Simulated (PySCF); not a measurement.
# Computed properties of C₂H₇BeN, SMILES C[N]([BeH])C

Be(H)(NMe2) (C₂H₇BeN), SMILES C[N](C)[BeH]. Geometry optimised at B3LYP-D3(BJ)/def2-SVP. One conformer was computed; it need not be the lowest. All values are computed for the isolated molecule unless a solvent is named; none is compared with measurement here.

**Structure.** The optimised structure has C2v symmetry. All 27 harmonic modes at B3LYP-D3(BJ)/def2-SVP (PySCF) are real, so it is a minimum. With heavy atoms numbered as in [BeH:1][N:3]([CH3:4])[CH3:5], the shortest bond between them is N3–C4 at 1.451 Å and the longest Be1–N3 at 1.509 Å.

**Vibrations.** The strongest infrared lines (harmonic, unscaled, degenerate partners summed) lie at 2201 cm⁻¹ (191 km/mol, H 85 %, Be 15 %), 611 cm⁻¹ (151 km/mol, H 58 %, Be 37 %), 2963 cm⁻¹ (112 km/mol, H 97 %). The softest mode is at 193 cm⁻¹ and the zero-point energy is 56.4 kcal/mol.

**Electronic structure.** M06-2X/def2-TZVPD (PySCF) places the frontier levels at -7.65 and 0.05 eV, a gap of 7.70 eV, and gives a dipole moment of 1.24 D and a mean polarisability of 52.8 bohr³.

**Excitations.** TDDFT-PBE0/def2-SVPD (PySCF) has S1 at 4.74 eV (261 nm, f = 0.000, dark); the most intense of the 10 singlets computed lies at 5.71 eV (f = 0.14). T1 (TDA) is at 4.63 eV. No vertical singlet excitation falls in the visible range (under 3.1 eV).

**NMR.** GIAO shifts at HF/pcSseg-1 (PySCF) (non-relativistic, atoms alike by connectivity averaged): ¹³C at 38.0 ppm against TMS; ¹H from 2.8 to 3.6 ppm against TMS.
